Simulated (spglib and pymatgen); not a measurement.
# Eu$_{2}$CoTe$_{2}$(SO$_{7}$)$_{2}$: one structure

Space group P-1 (No. 2); a = 5.304 Å, b = 8.063 Å, c = 8.346 Å, α = 63.40°, β = 73.81°, γ = 86.40°

```csv
atom,site,symmetry,x,y,z
Eu,2i,1,0.0910,0.2540,0.0101
Co,1b,-1,0.0000,0.0000,0.5000
Te,2i,1,0.5205,0.2652,0.3543
S,2i,1,0.2295,0.7542,0.2555
O,2i,1,0.0926,0.5937,0.2658
O,2i,1,0.1227,0.7768,0.4297
O,2i,1,0.5150,0.7282,0.2296
O,2i,1,0.1816,0.9218,0.0914
O,2i,1,0.7328,0.4270,0.1142
O,2i,1,0.2682,0.1735,0.2789
O,2i,1,0.7526,0.0677,0.3524
```

Q: Compute the powder pattern for Cu Kα radiation (λ = 1.54184 Å).

A: Simulated powder pattern, Cu Kα, λ = 1.54184 Å (kinematic, ideal powder, no thermal factors, no anomalous dispersion; the 30 strongest lines at most, above 1 %, up to 2θ = 90°):

```csv
2θ (°),I/Imax (%),hkl
12.95,54,(011)
18.35,35,(101)
22.13,13,(021)
22.22,32,(012)
23.82,36,(-1 1 1)
24.16,54,(-1 0 1)
24.25,80,(112)
24.76,100,(020)
26.11,36,(102)
27.23,37,(121)
29.39,66,(-1 2 1)
30.23,35,(1 1 -1)
33.04,37,(1 -1 2)
34.40,12,(1 -2 1)
34.42,13,(-1 2 2)
34.46,26,(-1 0 2)
34.53,26,(023)
35.15,25,(211)
36.75,34,(132)
37.34,21,(2 -1 1)
37.68,25,(003)
38.58,15,(-1 3 1)
39.68,22,(1 2 -1)
41.66,30,(213)
45.15,12,(042)
47.35,20,(-2 1 2)
48.96,11,(104)
50.79,19,(040)
53.95,15,(2 -3 1)
54.89,16,(0 -2 3)
```

Structure: Materials Project mp-1190438, relaxed with DFT. Worked out with spglib and pymatgen to 0.01 Å.
